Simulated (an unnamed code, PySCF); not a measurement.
Gas-phase reaction (SMILES): C1[C@H]2C[C@@H]12 + 5 [H][H] (H2) → 4 C (CH4); energy of full hydrogenation.

Each molecule is optimised on its own at B3LYP-D3(BJ)/def2-TZVP (unnamed code). Correlated levels leave the core frozen unless marked. No spin-orbit coupling. No relativistic terms. Basis-set limits of correlation are two-point, X^-3; Hartree-Fock from the larger set. The bracket is a focal-point correction in the basis named. Thermal terms are rigid-rotor harmonic-oscillator values from B3LYP-D3(BJ) frequencies (PySCF) at 298.15 K and 1 atm. 1 Eh = 627.5095 kcal/mol.

| species | E, RI-MP2/CBS(cc-pVTZ,cc-pVQZ)+[CCSD(T)-MP2]/cc-pVTZ (unnamed code) (Eh) | E, PBE/def2-TZVPD (unnamed code) (Eh) | H - E (Eh) | G - E (Eh) |
|---|---|---|---|---|
| C1[C@H]2C[C@@H]12 | -155.73269 | -155.79323 | 0.09089 | 0.06145 |
| [H][H] (H2) | -1.17529 | -1.16589 | 0.01336 | -0.00144 |
| C (CH4) | -40.46125 | -40.46301 | 0.04840 | 0.02728 |

Task: Work out ΔE and ΔH, ΔG, ΔS and the equilibrium constant at 298.15 K at the first level, then ΔH at the second.

Result: 
1. ΔE = [4×(-40.46125)] - [(-155.73269) + 5×(-1.17529)] = -0.23586 Eh = -148.0 kcal/mol at RI-MP2/CBS(cc-pVTZ,cc-pVQZ)+[CCSD(T)-MP2]/cc-pVTZ.
2. The terms H - E add up to 0.03591 Eh, so ΔH = (-0.23586 + (0.03591))×627.5095 = -125.5 kcal/mol.
3. The terms G - E add up to 0.05487 Eh, so ΔG = -113.6 kcal/mol, and ΔS = (0.03591 - (0.05487))×627509.5/298.15 = -39.9 cal/(mol K).
4. log10 K = -ΔG/(RT ln 10) = 83.3, with RT ln 10 = 1.3642 kcal/mol.
5. With ΔH and ΔS taken as constant, ΔG changes sign near ΔH/ΔS = 3150 K, a rough figure that leaves out heat capacities.
6. At PBE/def2-TZVPD the same steps give ΔE = -143.9 and ΔH = -121.4 kcal/mol, a shift of +4.1 from the first level.
7. Tabulated enthalpies of formation (C1[C@H]2C[C@@H]12 51.9 kcal/mol, G2/97 table; [H][H] (H2) 0.0 kcal/mol, zero by definition; C (CH4) -17.8 kcal/mol, ATcT 1.112) give ΔH = -123.1, so the errors are -2.4 and +1.7 kcal/mol; the tables hold anharmonic motion, scalar relativity, which both levels lack, and core correlation, which the frozen-core level lacks. G2/97 and CRC values are older and not checked against later work.
